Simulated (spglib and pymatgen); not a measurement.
Simulated powder pattern, Fe Kα, λ = 1.93735 Å (kinematic, ideal powder, no thermal factors, no anomalous dispersion; the 14 strongest lines at most, above 1 %, up to 2θ = 90°):

```json
[
 {"2θ (°)": "10.01", "I/Imax (%)": "27"},
 {"2θ (°)": "30.34", "I/Imax (%)": "19"},
 {"2θ (°)": "31.67", "I/Imax (%)": "43"},
 {"2θ (°)": "34.52", "I/Imax (%)": "17"},
 {"2θ (°)": "36.03", "I/Imax (%)": "44"},
 {"2θ (°)": "39.19", "I/Imax (%)": "40"},
 {"2θ (°)": "40.26", "I/Imax (%)": "100"},
 {"2θ (°)": "49.62", "I/Imax (%)": "49"},
 {"2θ (°)": "57.89", "I/Imax (%)": "24"},
 {"2θ (°)": "64.98", "I/Imax (%)": "19"},
 {"2θ (°)": "72.80", "I/Imax (%)": "16"},
 {"2θ (°)": "79.66", "I/Imax (%)": "20"},
 {"2θ (°)": "85.50", "I/Imax (%)": "16"},
 {"2θ (°)": "86.63", "I/Imax (%)": "25"}
]
```

### Question
Which structure gives this pattern?
A) PrNdSb2, R-3m, hexagonal axes (No. 166), a = b = 4.5482 Å, c = 22.2765 Å, α = β = 90.00°, γ = 120.00°
B) Li2PrSb2, P4/nmm, origin choice 1 (No. 129), a = b = 4.6170 Å, c = 11.1061 Å, α = β = γ = 90.00°
C) LiPrSn, P6₃mc (No. 186), a = b = 9.5976 Å, c = 7.7643 Å, α = β = 90.00°, γ = 120.00°
D) Li(PrGe3)2, Cmmm (No. 65), a = 4.1483 Å, b = 21.6457 Å, c = 4.2979 Å, α = β = γ = 90.00°

### Answer
B, Li2PrSb2, P4/nmm, origin choice 1 (No. 129), a = b = 4.6170 Å, c = 11.1061 Å, α = β = γ = 90.00°

Other candidates: LiPrSn, DFT-relaxed, Materials Project mp-1191159; PrNdSb2, DFT-relaxed, Materials Project mp-1219713; Li(PrGe3)2, DFT-relaxed, Materials Project mp-4960.

Coordinates from mp-22446 of the Materials Project (computed, not measured). By spglib and pymatgen, symprec 0.01 Å.
